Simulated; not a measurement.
Worked example: self-consistent single point of YAgS2 (P1, 4 atoms in the cell) in the unnamed code

Level of theory: HSE06, default PAW files made with PBE (plane waves; the unnamed code).

Input:

Input for the unnamed code:
```yaml
# YAgS2
crystal:
  lattice:
    - [1.984465, 1.145731, 6.939450]
    - [-1.984465, 1.145731, 6.939450]
    - [0.000000, -2.291463, 6.939450]
  atoms:
    - { symbol: Y, position: [0.996616, 1.000434, 1.001676] }
    - { symbol: Ag, position: [0.151203, 0.141127, 0.156447] }
    - { symbol: S, position: [0.270567, 0.264356, 0.256038] }
    - { symbol: S, position: [0.740620, 0.753088, 0.744845] }
basis:
  ecutwfc: 420.0
kpoints:
  mp_grid:
    grid: [4, 4, 4]
hamiltonian:
  xc: hse06
  pseudopotentials:
    kind: paw
scf:
  occupations:
    method: fixed
output:
  forces: true
  eigenvalues: true
  stress: true
```

Output, abridged:

```
WARN output.stress: scf.convergence.dr2_threshold = 1e-7 eV (the SCF's general default) is looser than the 4e-10 eV advised for a printed stress (1e-10 eV for …
WARN output.stress: scf.exx.energy_threshold = 1e-6 eV is looser than the 4e-8 eV advised for a stress under a hybrid functional (1e-8 eV for each atom of the …
WARN dft: RAYON_NUM_THREADS=1 ignored (pool sized by the plan → 1); use --threads N
basis.fft_grid_basis auto: the FFT boxes are laid along the combinations [[1, 0, -1], [0, 1, -1], [0, 0, 1]] of the cell's own vectors, 3.969, 3.969 and 7.308 …
Pseudopotentials: kind: paw
Pseudopotential: Y, paw, valence charge 11
Pseudopotential: Ag, paw, valence charge 19
Pseudopotential: S, paw, valence charge 6
davidson cushion auto → on  (no smearing: the cushion is to keep the highest requested band from converging to the state above it …
Crystal: 4 atoms, lattice volume = 94.668 Å³
Basis set: ecut = 420 eV, 1853 PW (Γ), FFT grids on a1−a3, a2−a3, a3, exchange–correlation on 54×54×100 points (8 copies of the dense FFT grid, shifted against one another)
Bands: 26, of which v1, the nominal top of the filled ones, is band 21 counted from 1 (20 counted from 0)
Symmetry: 1 space group operations
Space group: P1 (ITA 1), of the structure as read, at distance tolerance 4.6e-5 Å
k-points: 36 of 64 (time reversal used)
PAW frozen core: Y, regenerated for the run's functional, and the local potential with it
PAW frozen core: Ag, regenerated for the run's functional, and the local potential with it
PAW frozen core: S, regenerated for the run's functional, and the local potential with it
Initial density: superposition of atomic densities (neutral atoms: chi_scale 0, normalization atom), corrected by the library's trained network
Initial wavefunctions: pseudopotential atomic-orbital guess
Eigensolver: davidson
Functional: x = pbe(κ = 0.804, μ = 0.2195149727645171), c = pbe(β = 0.06672455060314922), warm-up for x = pbe(κ = 0.804, μ = 0.2195149727645171) + 0.25 (exact − pbe) at short range (hse, ω = 0.20786987370883472 Å⁻¹), c = pbe(β = [...]
   [... inner SCF lines left out ...]
SCF 1 stopped early in 3 iterations: F = -13248.615279 eV  dr2 = 1.94e-4
Functional: x = pbe(κ = 0.804, μ = 0.2195149727645171) + 0.25 (exact − pbe) at short range (hse, ω = 0.20786987370883472 Å⁻¹), c = pbe(β = 0.06672455060314922); HSE06 as pw.x's `hse` composes it (authors' and Libxc's form: `xc: wpbeh`)
Exchange kernel: α = 0.2500, screened, ω = 0.2079 Å⁻¹, Wigner–Seitz truncation, v(0) = 1035.2583 eV·Å³, q-mesh 4×4×4, nearest image of the exchange supercell L = 15.88 Å, pair-density grid 20×20×32, without the augmentation charges, whose exchange [...]
SCF 2 stopped early in 7 iterations: F = -13255.922353 eV  dr2 = 2.04e-6
hybrid outer 1: dexx = +1.690e-2 eV, tail = 2.50e-5 eV
Exchange kernel: α = 0.2500, screened, ω = 0.2079 Å⁻¹, Wigner–Seitz truncation, v(0) = 1035.2583 eV·Å³, q-mesh 4×4×4, nearest image of the exchange supercell L = 15.88 Å, pair-density grid 20×20×32, without the augmentation charges, whose exchange [...]
SCF 3 converged in 5 iterations: F = -13255.922403 eV  dr2 = 4.72e-10
hybrid outer 2: dexx = +5.211e-7 eV, tail = 1.83e-8 eV, Δε = 1.57e-3 eV (about 4.30e-5 eV left of the loop's levels), ΔF = 1.11e-2 eV/Å (tail 1.44e-3)
Exchange kernel: α = 0.2500, screened, ω = 0.2079 Å⁻¹, Wigner–Seitz truncation, v(0) = 1035.2583 eV·Å³, q-mesh 4×4×4, nearest image of the exchange supercell L = 15.88 Å, pair-density grid 20×20×32, without the augmentation charges, whose exchange [...]
SCF 4 converged in 2 iterations: F = -13255.922403 eV  dr2 = 1.08e-10
hybrid outer 3: dexx = +4.759e-10 eV, tail = 2.47e-10 eV, Δε = 1.47e-4 eV (about 1.96e-5 eV left of the loop's levels), ΔF = 1.86e-4 eV/Å (tail 1.53e-4)
hybrid SCF converged: 3 outer / 14 inner (+3 warm-up), last move |dexx| = 4.76e-10 eV, tail = 2.47e-10 eV
Stability not checked (fock_operator)
Free energy (F): -13255.922403 eV
Frozen-core exchange: fock
Harris-Foulkes:  -13255.922403 eV  (|F-HF|=3.46e-11)
Internal energy: -13255.922403 eV  (E = F + TS)
E sigma→0 (E₀):  -13255.922403 eV
Fermi energy:    7.098558 eV
--- Per-component energies (eV) ---
  E_band       = -581.350135
  E_kinetic    = 1047.849810
  E_local      = -4414.986325  (includes V_loc(G=0)·N_el)
  E_nonlocal   = 188.824616
  E_hartree    = 1886.382560
  E_xc         = -442.630124
  E_vxc        = -485.103679  (∫ρ·V_xc dr)
  E_exx        = -130.160219  (= α·E_x^exact, valence–valence)
  E_paw        = -7917.983948  (= ΣΔE_a)
  E_vpaw       = -430.379842  (= ΣTr[D̂ρ^β])
  E_aug_tail   = 0.000320  (compensation charges beyond the density's cutoff)
  E_ewald      = -3472.072956
  E_core_change = -1.146137  (= ΣΔE_core)
  E_smearing   = -0.000000  (= −TS)
  E_closure    = 0.000000  (closes the sum)
  Σ components = -13255.922403   (vs F -13255.922403, Δ=0.00e0)
--- Forces (eV/Å), atoms counted from 1 ---
  atom   1  Y      0.04573051     0.11383464    -0.09287568
  atom   2  Ag    -0.01169286    -0.01219509    -0.36503030
  atom   3  S     -0.11401068    -0.10420597     0.83850748
  atom   4  S      0.07997376     0.00256721    -0.38060064
  max |Σ_I F_I| component: 8.51e-7 eV/Å
--- Stress (GPa, compression-positive) ---
       -0.236760       0.188794       0.370882
        0.188794      -0.646330       0.323886
        0.370882       0.323886       0.787023
  P = ⅓ Tr σ = -0.0320 GPa (-0.320 kbar)
  The stress holds the Pulay correction. Without it, at fixed plane waves, as pw.x and ABINIT print it: P = -0.0679 GPa
--- Band table (eV; the first three rows and the last of 36) ---
  k-point 0: bands = ["-87.7787", "-50.0635", "-49.9440", "-49.9428", "-37.7061", "-16.4492", "-16.2836", "-16.2795", "-6.4254", "-5.4898", "2.1734", "2.8177", "2.8360", "2.9326", "3.3910", "3.4209", "4.9904", "5.0408", "6.6364", "7.0319", "7.0986", [...]
  k-point 1: bands = ["-87.7787", "-50.0634", "-49.9446", "-49.9431", "-37.6986", "-16.4265", "-16.4033", "-16.3107", "-6.0361", "-5.5351", "2.3572", "2.6299", "2.8735", "3.1409", "3.4627", "3.5426", "4.4880", "5.0491", "5.3148", "6.6030", "6.7071", [...]
  k-point 2: bands = ["-87.7787", "-50.0634", "-49.9454", "-49.9434", "-37.6910", "-16.5466", "-16.3778", "-16.3377", "-5.7923", "-5.3935", "2.2105", "2.5276", "2.8071", "2.9104", "3.7479", "3.8462", "4.5322", "4.8920", "4.9804", "5.7327", "6.4505", [...]
  k-point 35: bands = ["-87.7787", "-50.0635", "-49.9440", "-49.9428", "-37.7061", "-16.4508", "-16.2836", "-16.2795", "-6.2491", "-5.6993", "2.0223", "2.7473", "2.8415", "3.3997", "3.4282", "4.1152", "4.6828", "5.4106", "5.4660", "6.5583", [...]
```

The run converged, with 17 iterations in all over 4 SCF loops.

The starting cell comes from a database of computed structures (which also holds hypothetical and non-ambient phases and stackings), without a prior relaxation at this level. Its atoms were displaced at random from the sites of space group no. 160. The unnamed code's pressure includes its estimate of the finite-basis (Pulay) stress.

Cost on one core of a shared machine: roughly 5 min.
